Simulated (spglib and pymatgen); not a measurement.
Space group I4₁/amd, origin choice 1 (No. 141); a = b = 5.7161 Å, c = 11.9356 Å, α = β = γ = 90.00°

```csv
atom,site,symmetry,x,y,z
Na,4a,-4m2,0.0000,0.0000,0.0000
Ce,4b,-4m2,0.0000,0.0000,0.5000
S,8e,2mm.,0.0000,0.0000,0.2636
```

In the conventional cell, repeated periodically, the Na atom at (0.0000, 0.0000, 0.0000) of the first cell is replaced by Sc; no atom relaxes.

Q: Which space group has the crystal after this change?

A: Tetragonal, point group -42m (order 8, from 16), Pearson symbol tP16. (No energy is implied.) Sites in one of the equivalent settings:

Space group P-4m2 (No. 115); a = b = 5.7161 Å, c = 11.9356 Å, α = β = γ = 90.00°

```tsv
atom	site	symmetry	x	y	z
Sc	1a	-4m2	0.0000	0.0000	0.0000
Na	2g	2mm.	0.0000	0.5000	0.2500
Ce	2g	2mm.	0.5000	0.0000	0.2500
Ce	1b	-4m2	0.5000	0.5000	0.0000
S	2f	2mm.	0.5000	0.5000	0.2364
S	2g	2mm.	0.5000	0.0000	0.4864
S	2g	2mm.	0.5000	0.0000	0.0136
S	2e	2mm.	0.0000	0.0000	0.2636
Na	1c	-4m2	0.5000	0.5000	0.5000
Ce	1d	-4m2	0.0000	0.0000	0.5000
```

The structure is the DFT-relaxed one (GGA, GGA+U or r2SCAN) of Materials Project entry mp-36536. Analysis: spglib and pymatgen, 0.01 Å.
